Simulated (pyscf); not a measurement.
## Four-centre exchange: `[SiH3][NH][SiH3]` + `[SiH3][SiH3]` -> `[SiH3][N]([SiH3])[SiH3]` + `[SiH4]`

Gas phase, singlet surface, charge 0. Bonds broken: N2–H7, Si11–Si12. Bonds formed: N2–Si11, H7–Si12. Single points on ωB97X-D3(BJ)/def2-SVP structures (PySCF, gas phase).

Transition state (Å):

```xyz
18

Si    -2.0196     0.7924    -0.0770
N     -0.4388    -0.0722    -0.2506
Si    -0.2174    -1.1260    -1.7022
H     -3.0792    -0.1279    -0.5663
H     -2.1702     1.1072     1.3630
H     -1.9491     2.0135    -0.9178
H     -0.2192    -0.5655     0.7106
H     -0.6579    -0.3609    -2.8960
H      1.2234    -1.4699    -1.7725
H     -1.0657    -2.3284    -1.5079
Si     1.0253     1.0668     0.0982
Si     0.9382    -0.4928     2.5809
H      2.3693     0.4489     0.1803
H      0.6690     2.1767     1.0133
H      0.9929     1.6839    -1.2852
H     -0.0810    -0.6751     3.6853
H      1.8919     0.5332     3.1530
H      1.7468    -1.7718     2.6250
```

One imaginary mode, 366i cm⁻¹; descent along it reached the two sides named, in the forms told below.

```json
[
 {"bond": "N2–H7", "change": "breaks", "reactant side (Å)": "1.019", "saddle": "1.102", "product side": "2.9"},
 {"bond": "Si11–Si12", "change": "breaks", "reactant side (Å)": "2.337", "saddle": "2.9", "product side": "3.9"},
 {"bond": "N2–Si11", "change": "forms", "reactant side (Å)": "3.3", "saddle": "1.887", "product side": "1.748"},
 {"bond": "H7–Si12", "change": "forms", "reactant side (Å)": "2.9", "saddle": "2.201", "product side": "1.491"}
]
```

Electronic energies relative to the separated reactants (kcal/mol):

```csv
level,barrier,reaction energy,reverse barrier
ωB97X-D3(BJ)/def2-TZVP,41.4,-13.8,55.2
PBE/def2-TZVP,40.5,-8.1,48.6
r²SCAN/def2-TZVP,41.5,-12.0,53.5
B3LYP-D3(BJ)/def2-TZVP,40.7,-13.7,54.4
PBE0-D3(BJ)/def2-TZVP,39.0,-10.7,49.7
M06-2X/def2-TZVP,42.0,-15.7,57.6
ωB97M-D3(BJ)/def2-TZVP,42.0,-14.4,56.4
HF/def2-TZVP,65.2,-15.4,80.6
```

With ωB97M-D3(BJ)/def2-TZVP energies and thermal terms (ideal gas, 1 atm, RRHO with modes under 100 cm⁻¹ raised to 100, one conformer, R ln 2 for chiral ones without a mode under 150 cm⁻¹), in kcal/mol:

```json
[
 {"T (K)": "298", "ΔH‡": "40.8", "ΔG‡": "52.4", "ΔH": "-15.4", "ΔG": "-13.6"},
 {"T (K)": "600", "ΔH‡": "41.3", "ΔG‡": "64.0", "ΔH": "-15.7", "ΔG": "-11.7"},
 {"T (K)": "900", "ΔH‡": "42.0", "ΔG‡": "75.3", "ΔH": "-15.7", "ΔG": "-9.7"},
 {"T (K)": "1200", "ΔH‡": "42.7", "ΔG‡": "86.3", "ΔH": "-15.7", "ΔG": "-7.7"}
]
```

On the reactant side the descent ends in a complex, 4.9 kcal/mol under the separated species and 46.4 kcal/mol under the saddle at ωB97X-D3(BJ)/def2-TZVP. At the saddle there is also a short Si–Si contact that neither side keeps. This is the saddle that the search found; another between the same sides may lie lower.
